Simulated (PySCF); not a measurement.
Stepwise substitution at one centre (Ga N(CH3)2-I). Isolated molecules, 0 K electronic values unless said otherwise. One relaxed conformer stands for each flexible species; it need not be the lowest. Strings in code marks are SMILES.

Level of theory: PySCF with ωB97X-D3(BJ)/def2-TZVP // PBE0-D3(BJ)/def2-SVP. All candidates: neutral, multiplicity 1. Excitations are Tamm–Dancoff values on a coarser integration grid. The basis has no diffuse functions, so Rydberg states are missing or too high.

The HOMO–LUMO gap is 10.03 eV, the T1 excitation (TDA) is 4.79 eV and the brightest of the four lowest singlets (TDA) is 5.69 eV.

Question: Name which member has these values.
A. `C[N](C)[Ga]([I])[N](C)C` (C–N–Ga–I torsion -16°, I–Ga–N–C torsion 161°)
B. `C[N](C)[Ga]([I])[I]` (C–N–Ga–I torsion 0°)
C. `C[N](C)[Ga]([N](C)C)[N](C)C`

Answer: A, `C[N](C)[Ga]([I])[N](C)C` (C–N–Ga–I torsion -16°, I–Ga–N–C torsion 161°). The others give `C[N](C)[Ga]([I])[I]` (C–N–Ga–I torsion 0°): 9.51 eV, 4.54 eV, 5.52 eV; `C[N](C)[Ga]([N](C)C)[N](C)C`: 10.55 eV, 5.24 eV, 6.00 eV
